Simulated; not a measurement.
Gas-phase reaction in SMILES: [TaH4] (TaH4) -> [TaH4] (TaH4) as singlet, charge +1 + e-
Geometries: B3LYP-D3(BJ)/def2-TZVP minima from the program. Frequencies are from the program. [TaH4] (TaH4): The spin state was set by rule; other spins were not relaxed. [TaH4] (TaH4) as singlet, charge +1: The spin state was set by rule; other spins were not relaxed.

Quantity: adiabatic ionisation energy (0 K, with B3LYP-D3(BJ) harmonic zero-point energies), in eV. Valence correlation only, unless marked. Open shells are spin-unrestricted. Spin-orbit coupling is left out. The frozen core is the preceding noble-gas configuration, with the filled d and f shells of earlier blocks. In def2 rows, elements after Kr have scalar-relativistic effective core potentials. Basis-set limits of correlation are two-point, X^-3; Hartree-Fock from the larger set.

| level | program | adiabatic ionisation energy (eV) |
|---|---|---|
| HF/def2-SVP | unnamed code | 7.56 |
| PBE-D3(BJ)/def2-TZVPD | unnamed code + dftd3 | 7.79 |
| r2SCAN/def2-TZVPD | unnamed code | 7.87 |
| r2SCAN-D3(BJ)/def2-TZVPD | unnamed code + dftd3 | 7.87 |
| PBE0-D3(BJ)/def2-TZVPD | unnamed code + dftd3 | 7.89 |
| r2SCAN0-D4/def2-TZVPD | unnamed code + dftd4 | 7.99 |
| r2SCAN0/def2-TZVPD | unnamed code | 7.98 |
| HSE06/def2-TZVPD | unnamed code | 7.87 |
| CAM-B3LYP/def2-TZVPD | unnamed code | 7.95 |
| wB97M-V/def2-TZVPD | unnamed code | 7.87 |
| B2GP-PLYP-D3(BJ)/def2-TZVPD | unnamed code + dftd3 | 7.80 |
| MP2/def2-TZVPP | unnamed code | 7.80 |
| MP2/def2-QZVPP | unnamed code | 7.79 |
| SCS-MP2/def2-SVPD | unnamed code | 7.58 |
| CCSD(T)/CBS(def2-TZVPPD,def2-QZVPPD) | unnamed code | 7.87 |
